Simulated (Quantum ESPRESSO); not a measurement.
Checking a run of Quantum ESPRESSO on the (001) slab of Co (cut from a parent of space group no. 194; 4 atoms in the cell). The aim is a self-consistent single point with DFT, PBE, plane waves, PSlibrary PAW (PBE) pseudopotentials.

Cell that was meant: a = 2.4263 Å, b = 2.4263 Å, c = 18.0661 Å, α = 90.00°, β = 90.00°, γ = 120.00°.

Part of the input:

```fortran
&SYSTEM
  ibrav = 4
  celldm(1) = 4.5851129832
  celldm(3) = 3.736533663096
  nat = 4
  ntyp = 1
  ecutwfc = 50
[...]
ATOMIC_SPECIES
Co    58.9332  Co.pbe-n-kjpaw_psl.1.0.0.UPF
ATOMIC_POSITIONS {crystal}
Co    0.0000000000    0.0000000000    0.8345480000
Co    0.0000000000    0.0000000000    0.3884800000
Co    0.3333333333    0.6666666667    0.1654520000
Co    0.6666666667    0.3333333333    0.6115200000
K_POINTS {automatic}
8 8 1  0 0 0
```

Output, abridged:

```
     Presently no symmetry can be used with electric field

     file Co.pbe-n-kjpaw_psl.1.0.0.UPF: wavefunction(s)  4S 3D renormalized
   [... lines left out ...]

     Adding external electric field

     Computed dipole along edir(3) :
        Dipole                0.4477 Ry au,          1.1378 Debye
        Dipole field          0.0180 Ry au,

        Potential amp.       -0.5871 Ry
        Total length         16.2758 bohr

     Adding external electric field

     Computed dipole along edir(3) :
        Dipole                0.4477 Ry au,          1.1378 Debye
        Dipole field          0.0180 Ry au,

        Potential amp.       -0.5871 Ry
        Total length         16.2758 bohr
     Self-consistent Calculation

     iteration #  1     ecut=    50.00 Ry     beta= 0.30

     Adding external electric field

     Computed dipole along edir(3) :
        Dipole               -0.5344 Ry au,         -1.3584 Debye
        Dipole field         -0.0215 Ry au,

        Potential amp.        0.7008 Ry
        Total length         16.2758 bohr

     Adding external electric field

     Computed dipole along edir(3) :
        Dipole               -0.5344 Ry au,         -1.3584 Debye
        Dipole field         -0.0215 Ry au,

        Potential amp.        0.7008 Ry
   [... lines left out ...]

     Adding external electric field

     Computed dipole along edir(3) :
        Dipole                0.0590 Ry au,          0.1500 Debye
        Dipole field          0.0024 Ry au,

        Potential amp.       -0.0774 Ry
        Total length         16.2758 bohr

     Magnetic moment per site  (integrated on atomic sphere of radius R)
     atom   1 (R=0.413)  charge=  7.4614  magn=  1.7243
     atom   2 (R=0.413)  charge=  7.5516  magn=  1.5045
     atom   3 (R=0.413)  charge=  7.4424  magn=  1.7781
     atom   4 (R=0.413)  charge=  7.5497  magn=  1.5279
     End of self-consistent calculation

     the Fermi energy is    12.9591 ev

!    total energy              =    -648.14793581 Ry
     estimated scf accuracy    <          8.5E-11 Ry
     smearing contrib. (-TS)   =       0.00022541 Ry
     internal energy E=F+TS    =    -648.14816123 Ry

     electric field correction =       0.00014028 Ry

     total magnetization       =     6.28 Bohr mag/cell
     absolute magnetization    =     6.85 Bohr mag/cell

     convergence has been achieved in  88 iterations

     Forces acting on atoms (cartesian axes, Ry/au):

     atom    1 type  1   force =    -0.00000011   -0.00000011    0.00880525
     atom    2 type  1   force =    -0.00000019   -0.00000042   -0.01587686
     atom    3 type  1   force =     0.00000007    0.00000008   -0.02259641
     atom    4 type  1   force =     0.00000024    0.00000045    0.02966802

     Total force =     0.041478     Total SCF correction =     0.000046

   JOB DONE.
```

Problem. Is this run sound? If not, what is wrong?

Solution. The run is not sound. The fault is too little vacuum between periodic images. Layers that are a few Å apart interact, so the cell no longer models an isolated surface or sheet. To fix it, widen the vacuum. The run converged in 88 iterations without an error; against the sound input the free energy goes down by 119 meV/atom, the largest force goes from 0.651 to 0.763 eV/Å and the size of the net moment hardly changes (1.58 to 1.57 μB/atom). The full log also holds: “c_bands:  1 eigenvalues not converged” and “c_bands:  4 eigenvalues not converged”.

The sound input it was made from differs as follows (other fixes are possible):
```diff
-  celldm(3) = 3.736533663096
+  celldm(3) = 7.445832036196
-Co    0.0000000000    0.0000000000    0.8345480000
-Co    0.0000000000    0.0000000000    0.3884800000
-Co    0.3333333333    0.6666666667    0.1654520000
-Co    0.6666666667    0.3333333333    0.6115200000
+Co    0.0000000000    0.0000000000    0.6678860000
+Co    0.0000000000    0.0000000000    0.4440360000
+Co    0.3333333333    0.6666666667    0.3321140000
+Co    0.6666666667    0.3333333333    0.5559640000
```

With that input, the run converged in 47 iterations: free energy E − TS -8818.0271 eV; Fermi level (on the code's own zero) 4.02 eV; largest force (vector length) 0.651 eV/Å; size of the cell's spin moment 6.33 μB; site moments (μB, in the program's spheres or projections) Co 1.74, Co 1.58, Co 1.76, Co 1.56 (DFT, PBE, plane waves, PSlibrary PAW (PBE) pseudopotentials).

On the sound input: the starting cell comes from a database of computed structures (which also holds hypothetical and non-ambient phases and stackings), without a prior relaxation at this level. The slab is cut from that crystal, and its faces are unrelaxed. Its lattice was rescaled in the plane by a random factor within 2.5 % of one. The magnetic order is the one reached from the typed start; others were not searched systematically.
